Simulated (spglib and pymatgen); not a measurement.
```yaml
crystal:
  lattice:
    - [-3.34757, 3.34757, 2.70760]
    - [3.34757, -3.34757, 2.70760]
    - [3.34757, 3.34757, -2.70760]
  atoms:
    - { symbol: Er, position: [0.00000, 0.00000, 0.00000] }
    - { symbol: Ti, position: [0.25000, 0.75000, 0.50000] }
    - { symbol: Ti, position: [0.75000, 0.25000, 0.50000] }
    - { symbol: Ga, position: [0.30299, 0.69701, 0.00000] }
    - { symbol: Ga, position: [0.69701, 0.30299, 0.00000] }
    - { symbol: Ga, position: [0.69701, 0.69701, 0.39402] }
    - { symbol: Ga, position: [0.30299, 0.30299, 0.60598] }
```

**Question.** Write the same structure as an XYZ file.

**Answer.** 
```xyz
7
Lattice="-3.3476 3.3476 2.7076 3.3476 -3.3476 2.7076 3.3476 3.3476 -2.7076" Properties=species:S:1:pos:R:3 pbc="T T T"
Er     0.0000     0.0000     0.0000
Ti     3.3476     0.0000     1.3538
Ti     0.0000     3.3476     1.3538
Ga     4.6666     2.0286     0.0000
Ga    -1.3190     1.3190     2.7076
Ga     1.3190     1.3190     2.7076
Ga     2.0286     2.0286     0.0000
```

The structure is the DFT-relaxed one (GGA, GGA+U or r2SCAN) of Materials Project entry mp-11435. Analysis: spglib and pymatgen, 0.01 Å.
